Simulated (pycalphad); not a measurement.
**Phase fractions of Al-4.1Cr (at.%)**

Source of the numbers: pycalphad with the COST 507 light-alloy database (1999); pressure 1 atm. The data set is of 1999 and partly superseded. Phase fractions are per mole of atoms.

```csv
T (K),LIQUID,AL11CR2,AL13CR2,FCC_A1
1170,1.000,-,-,-
1090,0.825,0.175,-,-
1010,0.723,-,0.277,-
930,-,-,0.290,0.710
850,-,-,0.298,0.702
770,-,-,0.303,0.697
690,-,-,0.306,0.694
610,-,-,0.307,0.693
530,-,-,0.307,0.693
```

Database names, with the compositions (at.%) that they take in these runs: AL11CR2: Al 85 Cr 15; AL13CR2: Al 87 Cr 13. FCC_A1 is fcc.
